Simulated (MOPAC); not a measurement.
Input for MOPAC: AM1 on PH3 (SMILES P).

```
AM1 1SCF PRECISE CHARGE=0 THREADS=1
H3P

P      0.07020666 1     0.08265394 1     0.12188907 1
H     -0.71456912 1    -0.96664229 1     0.66022884 1
H     -0.17766690 1    -0.29773530 1    -1.22451767 1
H      1.27750538 1    -0.65327445 1     0.20408377 1
```

The log:

```
*******************************************************************************
 **                                                                           **
 **                              MOPAC v23.2.5                                **
 **                                                                           **
 *******************************************************************************
 ** MOPAC's Digital Object Identifier: https://doi.org/10.5281/zenodo.6511958 **
 **                                                                           **
 ** Please cite the open-source release paper for use of this MOPAC version:  **
 ** J. E. Moussa and J. J. P. Stewart (2026)                                  **
 ** MOPAC: An open-source semiempirical molecular orbital program             **
 ** J. Open Source Softw., 11(119), 8025, https://doi.org/10.21105/joss.08025 **
 *******************************************************************************

                              AM1 CALCULATION RESULTS

 *******************************************************************************
 *  AM1        - The AM1 Hamiltonian to be used
 *
 *
 *
 *                 CHARGE ON SYSTEM = 0
 *
 *
 *
 *  PRECISE    - TIGHTER CRITERIA TO BE USED
 *  1SCF       - DO 1 SCF AND THEN STOP
 *  THREADS=1  - MULTI-THREADING NOT USED
 *  T=         - A TIME OF 172800.0 SECONDS REQUESTED
 *  DUMP=N     - RESTART FILE WRITTEN EVERY 7200.0 SECONDS REQUESTED
 *******************************************************************************
AM1 1SCF PRECISE CHARGE=0 THREADS=1
 H3P

   ATOM   CHEMICAL          X               Y               Z
  NUMBER   SYMBOL      (ANGSTROMS)     (ANGSTROMS)     (ANGSTROMS)

     1       P          0.07020666  *   0.08265394  *   0.12188907  *
     2       H         -0.71456912  *  -0.96664229  *   0.66022884  *
     3       H         -0.17766690  *  -0.29773530  *  -1.22451767  *
     4       H          1.27750538  *  -0.65327445  *   0.20408377  *



          CARTESIAN COORDINATES

    NO.       ATOM           X           Y           Z

     1         P          0.0702      0.0827      0.1219
     2         H         -0.7146     -0.9666      0.6602
     3         H         -0.1777     -0.2977     -1.2245
     4         H          1.2775     -0.6533      0.2041

  H: (AM1): M.J.S. DEWAR ET AL, J. AM. CHEM. SOC. 107 3902-3909 (1985)
  P: (AM1): M.J.S.DEWAR, JIE, C, THEOCHEM, 187, 1 (1989)

           Empirical Formula: H3 P  =     4 atoms



      MOLECULAR POINT GROUP   :   C3v


      RHF CALCULATION, NO. OF DOUBLY OCCUPIED LEVELS = 4


 -------------------------------------------------------------------------------
 AM1 1SCF PRECISE CHARGE=0 THREADS=1
 H3P



     1SCF WAS SPECIFIED, SO BFGS WAS NOT USED
     SCF FIELD WAS ACHIEVED


                              AM1 CALCULATION
                                                       MOPAC v23.2.5 Linux




          FINAL HEAT OF FORMATION =         12.54827 KCAL/MOL =      52.50195 KJ/MOL


          COSMO AREA              =         62.08 SQUARE ANGSTROMS
          COSMO VOLUME            =         44.40 CUBIC ANGSTROMS

          IONIZATION POTENTIAL    =         10.569567 EV
          HOMO LUMO ENERGIES (EV) =        -10.570  1.213
          NO. OF FILLED LEVELS    =          4
          MOLECULAR WEIGHT        =         33.9975         POINT GROUP:  C3v

          MOLECULAR DIMENSIONS (Angstroms)

            Atom       Atom       Distance
            H     3    H     2     2.07074
            H     4    H     3     1.79101
            P     1    H     4     0.76356


          SCF CALCULATIONS        =          1





   ATOM   CHEMICAL          X               Y               Z
  NUMBER   SYMBOL      (ANGSTROMS)     (ANGSTROMS)     (ANGSTROMS)

     1       P          0.07020666  *   0.08265394  *   0.12188907  *
     2       H         -0.71456912  *  -0.96664229  *   0.66022884  *
     3       H         -0.17766690  *  -0.29773530  *  -1.22451767  *
     4       H          1.27750538  *  -0.65327445  *   0.20408377  *

                             CARTESIAN COORDINATES

   1    P        0.070206660     0.082653940     0.121889070
   2    H       -0.714569120    -0.966642290     0.660228840
   3    H       -0.177666900    -0.297735300    -1.224517670
   4    H        1.277505380    -0.653274450     0.204083770


           Empirical Formula: H3 P  =     4 atoms



      MOLECULAR POINT GROUP   :   C3v


                  EIGENVALUES
 -20.91151 -12.73395 -12.72058 -10.56957   1.21285   1.65606   1.66916


              NET ATOMIC CHARGES AND DIPOLE CONTRIBUTIONS

  ATOM NO.   TYPE          CHARGE      No. of ELECS.   s-Pop       p-Pop
    1          P          -0.075449        5.0754     1.81258     3.26287
    2          H           0.025025        0.9750     0.97498
    3          H           0.025452        0.9745     0.97455
    4          H           0.024972        0.9750     0.97503
 DIPOLE           X         Y         Z       TOTAL
 POINT-CHG.     0.020    -0.261    -0.090     0.277
 HYBRID         0.159    -1.953    -0.647     2.063
 SUM            0.179    -2.214    -0.737     2.340


          ATOMIC ORBITAL ELECTRON POPULATIONS

     Atom    s        px        py        pz
    1  P   1.81258   1.03465   1.17839   1.04983
    2  H   0.97498
    3  H   0.97455
    4  H   0.97503

 **********************
 *                    *
 * JOB ENDED NORMALLY *
 *                    *
 **********************




 == MOPAC DONE ==
```

The run finished.

Cost: very roughly 0.03 core-seconds.
